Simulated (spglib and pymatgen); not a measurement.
## OsC₃I₂O₃ structure problem

An unreduced description of a crystal follows.

```xyz
18
Lattice="-3.8597 10.0393 -13.1052 -2.3432 -0.4228 6.3950 7.5431 0.3188 -1.9773" Properties=species:S:1:pos:R:3 pbc="T T T"
C     -3.0606     6.3566    -4.2868
C     -1.1363     4.9869    -2.7802
C      3.6576     5.1895    -4.0368
C     -0.3078     2.1649    -0.0745
C     -1.1326     0.6790     2.1528
C      4.4861     2.3675    -1.3311
I      1.5577     8.7735    -9.0834
I      2.8636     0.9519     2.0396
I      0.4862     6.4025    -6.1509
I     -2.0675     8.6202    -8.1331
O     -3.3556     6.3868    -5.4072
O     -0.8376     0.6489     3.2732
O      3.5791     3.0558    -1.1337
O      2.8277     4.4278    -3.7789
O      0.5222     2.9266    -0.3324
O     -0.2292     4.2986    -2.9776
Os    -0.2272     6.6203    -8.8373
Os     5.9202     1.1568    -1.6690
```

Q: What is the symmetry of this crystal? Give space group, standard cell and sites.

A: Monoclinic, point group 2/m, Pearson symbol mS36; the primitive cell holds 18 atoms. Sites, in one of the equivalent choices of origin:

Space group C2/m (No. 12); a = 11.196 Å, b = 7.804 Å, c = 9.836 Å, α = γ = 90.00°, β = 107.25°

```tsv
atom	site	symmetry	x	y	z
Os	4i	m	0.4317	0.0000	0.2779
C	8j	1	0.4052	0.1822	0.1431
C	4i	m	0.2627	0.0000	0.2853
I	4h	2	0.5000	0.2403	0.5000
I	4i	m	0.1782	0.5000	0.2687
O	8j	1	0.3917	0.2974	0.0661
O	4i	m	0.1585	0.0000	0.2827
```

Structure: Materials Project mp-616196, relaxed with DFT. By spglib and pymatgen, symprec 0.01 Å.
